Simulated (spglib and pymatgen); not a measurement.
Space group P6₃/mcm (No. 193); a = 8.5516 Å, b = 8.5516 Å, c = 6.1312 Å, α = 90.00°, β = 90.00°, γ = 120.00°

| atom | site | symmetry | x | y | z |
|---|---|---|---|---|---|
| Zr | 6g | m2m | 0.2619 | 0.2619 | 0.7500 |
| Zr | 4d | 3.2 | 0.3333 | 0.6667 | 0.0000 |
| Sb | 6g | m2m | 0.3956 | 0.3956 | 0.2500 |
| Se | 2b | -3.m | 0.0000 | 0.0000 | 0.0000 |

Q: List the spots of the zero-order Laue zone for the beam along [210].

A: one of each Friedel pair, out to 0.77 1/Å (kinematic intensities, thin crystal, no double diffraction; above 0.5 % of the strongest):

```json
[
 {"hkl": "002", "g (1/Å)": "0.326", "d (Å)": "3.066", "I (%)": "57"},
 {"hkl": "1 -2 2", "g (1/Å)": "0.401", "d (Å)": "2.491", "I (%)": "92"},
 {"hkl": "1 -2 -2", "g (1/Å)": "0.401", "d (Å)": "2.491", "I (%)": "92"},
 {"hkl": "2 -4 0", "g (1/Å)": "0.468", "d (Å)": "2.138", "I (%)": "4.3"},
 {"hkl": "2 -4 1", "g (1/Å)": "0.495", "d (Å)": "2.019", "I (%)": "2.5"},
 {"hkl": "2 -4 -1", "g (1/Å)": "0.495", "d (Å)": "2.019", "I (%)": "2.5"},
 {"hkl": "2 -4 2", "g (1/Å)": "0.570", "d (Å)": "1.754", "I (%)": "28"},
 {"hkl": "2 -4 -2", "g (1/Å)": "0.570", "d (Å)": "1.754", "I (%)": "28"},
 {"hkl": "004", "g (1/Å)": "0.652", "d (Å)": "1.533", "I (%)": "100"},
 {"hkl": "2 -4 3", "g (1/Å)": "0.677", "d (Å)": "1.477", "I (%)": "1.4"},
 {"hkl": "2 -4 -3", "g (1/Å)": "0.677", "d (Å)": "1.477", "I (%)": "1.4"},
 {"hkl": "3 -6 0", "g (1/Å)": "0.702", "d (Å)": "1.425", "I (%)": "5.7"},
 {"hkl": "3 -6 1", "g (1/Å)": "0.720", "d (Å)": "1.388", "I (%)": "7.4"},
 {"hkl": "3 -6 -1", "g (1/Å)": "0.720", "d (Å)": "1.388", "I (%)": "7.4"},
 {"hkl": "3 -6 2", "g (1/Å)": "0.774", "d (Å)": "1.292", "I (%)": "7.6"},
 {"hkl": "3 -6 -2", "g (1/Å)": "0.774", "d (Å)": "1.292", "I (%)": "7.6"}
]
```

Structure: Materials Project mp-1106288, relaxed with DFT. Analysis: spglib and pymatgen, 0.01 Å.
